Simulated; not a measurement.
Level of theory: frozen-core CCSD(T)/aug-cc-pVTZ // PBE0-D4/def2-TZVPD. The restricted HF reference is unstable towards unrestricted orbitals.

Input for the program:
```yaml
crystal:
  periodic: [false, false, false]
  atoms:
    - { symbol: C, position_ang: [0.804677, 1.029656, -0.204732] }
    - { symbol: Si, position_ang: [-0.396187, -0.165767, 0.0453] }
    - { symbol: H, position_ang: [1.828004, 0.615281, -0.185012] }
    - { symbol: H, position_ang: [-0.381379, -1.674449, 0.2899] }
    - { symbol: H, position_ang: [-1.855113, 0.195279, 0.054544] }
basis:
  gaussian: { orbitals: aug-cc-pVTZ }
correlation:
  method: ccsd_t
total_charge: -1
```

Output:

```
Functional definition: HF
927 factors; integrals over basis functions are off by at most 1.2e-3 eV
mean field evaluation 1: about -8935.6786 eV, gradient 1.9e1 eV
mean field evaluation 2: about -8935.6840 eV, gradient 1.9e1 eV
mean field evaluation 4: about -8937.2063 eV, gradient 3.6e0 eV
mean field evaluation 8: about -8937.3177 eV, gradient 2.9e-1 eV
mean field evaluation 16: about -8937.2868 eV, gradient 1.2e0 eV
mean field -8937.31940300 eV, -328.4404301276 hartree, gradient 3.4e-6 eV, S^2 0.000000; 0 other end points of the search recorded, 0 dependent functions left out; unrestricted orbitals would lower it
6 core orbitals not correlated
reference -8937.31940300 eV, -328.4404301276 hartree; 6, 6 occupied and 153, 153 virtual orbitals, 927 factors
second order -8.61927754 eV of doubles, -0.00000000 eV of singles
cycle   1  -8.83738335 eV  change   -2.2e-1 eV  update   1.0e-1
cycle   2  -9.16771829 eV  change   -3.3e-1 eV  update   3.6e-2
cycle   3  -9.26148026 eV  change   -9.4e-2 eV  update   2.2e-2
cycle   4  -9.25810222 eV  change    3.4e-3 eV  update   8.1e-3
cycle   5  -9.25467836 eV  change    3.4e-3 eV  update   5.0e-3
cycle   6  -9.25477778 eV  change   -9.9e-5 eV  update   2.0e-3
cycle   7  -9.25482294 eV  change   -4.5e-5 eV  update   1.0e-3
cycle   8  -9.25488382 eV  change   -6.1e-5 eV  update   4.3e-4
cycle   9  -9.25499570 eV  change   -1.1e-4 eV  update   1.9e-4
cycle  10  -9.25498880 eV  change    6.9e-6 eV  update   7.9e-5
cycle  11  -9.25495539 eV  change    3.3e-5 eV  update   3.6e-5
cycle  12  -9.25496983 eV  change   -1.4e-5 eV  update   1.8e-5
cycle  13  -9.25497006 eV  change   -2.3e-7 eV  update   6.7e-6
perturbative correction -0.54175682 eV, -0.0199091959 hartree
Total energy: -8947.11612988 eV, -328.8004532000 hartree
```

Cost: around 30 core-seconds (rough).
